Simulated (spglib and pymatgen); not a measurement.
LiO$_{8}$: one structure

```cif
data_LiO8
_chemical_formula_sum 'Li1 O8'
_space_group_name_H-M_alt 'P1'
_space_group_IT_number 1
_space_group_name_Hall 'P 1'
_cell_length_a 4.47702
_cell_length_b 5.52638
_cell_length_c 5.52679
_cell_angle_alpha 70.194
_cell_angle_beta 71.715
_cell_angle_gamma 69.908
loop_
_atom_site_label
_atom_site_type_symbol
_atom_site_symmetry_multiplicity
_atom_site_Wyckoff_symbol
_atom_site_fract_x
_atom_site_fract_y
_atom_site_fract_z
_atom_site_occupancy
Li1 Li 1 a 0.45160 0.42750 0.03280 1
O1 O 1 a 0.15550 0.19860 0.74020 1
O2 O 1 a 0.85400 0.26200 0.77100 1
O3 O 1 a 0.82280 0.76000 0.26950 1
O4 O 1 a 0.12430 0.68750 0.24820 1
O5 O 1 a 0.16360 0.77260 0.81060 1
O6 O 1 a 0.83780 0.26580 0.18570 1
O7 O 1 a 0.85960 0.83600 0.86460 1
O8 O 1 a 0.14760 0.19470 0.11310 1
```

Which lines does a powder of this crystal give with Ag Kα radiation (λ = 0.560885 Å)?

Simulated powder pattern, Ag Kα, λ = 0.560885 Å (kinematic, ideal powder, no thermal factors, no anomalous dispersion; the 30 strongest lines at most, above 1 %, up to 2θ = 30°):

| 2θ (°) | d (Å) | I/Imax (%) | hkl |
|---|---|---|---|
| 6.34 | 5.068 | 54 | (001) |
| 7.77 | 4.141 | 7.5 | (011) |
| 7.85 | 4.098 | 100 | (100) |
| 8.54 | 3.766 | 9.1 | (111) |
| 8.92 | 3.605 | 11 | (101) |
| 10.13 | 3.176 | 6.4 | (0 -1 1) |
| 12.20 | 2.638 | 24 | (121) |
| 12.28 | 2.623 | 15 | (112) |
| 12.67 | 2.542 | 17 | (012) |
| 12.71 | 2.534 | 35 | (002) |
| 12.77 | 2.521 | 9.9 | (021) |
| 12.85 | 2.506 | 55 | (020) |
| 13.16 | 2.447 | 48 | (120) |
| 13.37 | 2.410 | 21 | (102) |
| 14.34 | 2.247 | 8.1 | (122) |
| 15.57 | 2.070 | 7.7 | (022) |
| 15.67 | 2.057 | 6.8 | (0 -1 2) |
| 15.73 | 2.049 | 3.6 | (200) |
| 16.39 | 1.968 | 3.5 | (-1 0 2) |
| 17.56 | 1.837 | 4.0 | (131) |
| 17.62 | 1.832 | 11 | (113) |
| 18.51 | 1.744 | 9.3 | (013) |
| 18.55 | 1.740 | 7.2 | (132)+(123) |
| 18.97 | 1.702 | 5.6 | (103) |
| 20.34 | 1.588 | 11 | (0 -2 2) |
| 21.50 | 1.503 | 9.8 | (133) |
| 21.62 | 1.495 | 4.0 | (1 2 -2) |
| 22.89 | 1.413 | 4.8 | (2 -2 0) |
| 23.53 | 1.375 | 3.4 | (141)+(114) |
| 23.69 | 1.366 | 7.7 | (300) |

Coordinates from mp-1236127 of the Materials Project (computed, not measured). (spglib and pymatgen; tolerance 0.01 Å.)
